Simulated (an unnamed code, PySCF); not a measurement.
Reaction (SMILES): C1=CCC=C1 + 5 C (CH4) → 2 C=C (C2H4) + 3 CC (C2H6) [ethane]
Geometries: B3LYP-D3(BJ)/def2-TZVP minima from the unnamed code, one conformer each, not searched for the lowest. Frequencies are from the unnamed code or PySCF. Unstable Hartree-Fock reference: C1=CCC=C1.
Geometry of the first species:
```
C
H 1 1.0967
H 1 1.0967 2 105.98
C 1 1.5009 2 111.95 3 122.32
C 4 1.3437 1 109.10 2 120.58
H 4 1.0795 5 126.87 1 180.00
H 5 1.0808 4 126.18 6 0.00
C 5 1.4651 7 124.53 4 180.00
C 8 1.3437 5 109.29 7 -180.00
H 9 1.0795 8 126.87 5 180.00
H 8 1.0808 9 126.18 10 0.00
```

Property: bond separation energy (enthalpy at 298 K, with B3LYP-D3(BJ) rigid-rotor harmonic-oscillator terms), in eV. Valence correlation only, unless marked. Spin-orbit coupling is left out. No relativistic terms. CBS(X,Y): correlation extrapolated as X^-3; Hartree-Fock from the larger set. [CCSD(T)-MP2]/basis is that difference in the basis named.

| level | program | bond separation energy (eV) |
|---|---|---|
| SVWN5/def2-TZVPD | unnamed code | 1.09 |
| B3LYP-D3(BJ)/def2-TZVPD | unnamed code + dftd3 | 0.89 |
| B3LYP-D4/def2-TZVPD | unnamed code + dftd4 | 0.92 |
| wB97X-V/def2-TZVPD | unnamed code | ___ |
| B2GP-PLYP-D4/def2-TZVPD | unnamed code + dftd4 | 0.96 |
| B2GP-PLYP/def2-TZVPD | unnamed code | 0.95 |
| CCSD(T) with core electrons/cc-pwCVTZ | unnamed code | ___ |
| RI-MP2/CBS(cc-pVTZ,cc-pVQZ)+[CCSD(T)-MP2]/cc-pVTZ | unnamed code | 0.92 |

**Question.** Complete the blanks.

**Answer.** 
- wB97X-V/def2-TZVPD, bond separation energy (eV): 0.88
- CCSD(T) with core electrons/cc-pwCVTZ, bond separation energy (eV): 0.91
